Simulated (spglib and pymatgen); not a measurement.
Simulated powder pattern, Cu Kα, λ = 1.54184 Å (kinematic, ideal powder, no thermal factors, no anomalous dispersion; the 14 strongest lines at most, above 1 %, up to 2θ = 90°):

```
2θ (°)  I/Imax (%)
------  ----------
16.07           34
19.99           26
27.55           57
29.15          100
29.26           95
29.31           28
31.44           96
31.60           96
34.70           23
36.84           18
38.01           19
41.80           23
43.24           32
51.25           18
```

Question: Pick the candidate that matches the pattern.
(A) Fe2Ni(PO4)2, P2₁/c (No. 14), a = 6.1073 Å, b = 4.7717 Å, c = 10.5260 Å, α = γ = 90.00°, β = 90.28°
(B) CaNiP2O7, P-1 (No. 2), a = 6.4595 Å, b = 6.5603 Å, c = 6.6922 Å, α = 66.31°, β = 87.34°, γ = 82.55°
(C) CaP2H4O4, C2/c (No. 15), a = 15.0949 Å, b = 5.6884 Å, c = 6.5788 Å, α = γ = 90.00°, β = 101.82°
(D) CuNi2(PO4)2, P2₁/c (No. 14), a = 4.7305 Å, b = 9.5785 Å, c = 7.9845 Å, α = γ = 90.00°, β = 125.84°

Answer: B, CaNiP2O7, P-1 (No. 2), a = 6.4595 Å, b = 6.5603 Å, c = 6.6922 Å, α = 66.31°, β = 87.34°, γ = 82.55°

Other candidates: Fe2Ni(PO4)2, DFT-relaxed, Materials Project mp-17631; CuNi2(PO4)2, DFT-relaxed, Materials Project mp-510642; CaP2H4O4, DFT-relaxed, Materials Project mp-24130.

Structure: Materials Project mp-19057, relaxed with DFT. By spglib and pymatgen, symprec 0.01 Å.
